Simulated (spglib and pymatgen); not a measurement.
# O2 in P4₁2₁2

```cif
data_O8
_chemical_formula_sum 'O8'
_space_group_name_H-M_alt 'P41212'
_space_group_IT_number 92
_space_group_name_Hall 'P 4abw 2nw'
_cell_length_a 4.04418
_cell_length_b 4.04418
_cell_length_c 8.78327
_cell_angle_alpha 90.000
_cell_angle_beta 90.000
_cell_angle_gamma 90.000
loop_
_atom_site_label
_atom_site_type_symbol
_atom_site_symmetry_multiplicity
_atom_site_Wyckoff_symbol
_atom_site_fract_x
_atom_site_fract_y
_atom_site_fract_z
_atom_site_occupancy
O1 O 8 b 0.05592 0.13597 0.21933 1
```

Describe the stacking of atomic layers parallel to (100) and the surface mesh of an ideal cut.

Surface mesh 4.044 Å × 8.783 Å, angle 90.0°, area 35.52 Å². The stacking repeats (up to a lateral shift) every 4.044 Å. Layers (atoms within 0.1 Å grouped), per mesh:

```tsv
layer	height (Å)	atoms	gap to next (Å)
1	0.00	O	0.32
2	0.32	O	0.45
3	0.78	O	0.32
4	1.10	O	0.92
5	2.02	O	0.32
6	2.35	O	0.45
7	2.80	O	0.32
8	3.12	O	0.92
```

The structure is the DFT-relaxed one (GGA, GGA+U or r2SCAN) of Materials Project entry mp-723285. By spglib and pymatgen, symprec 0.01 Å.
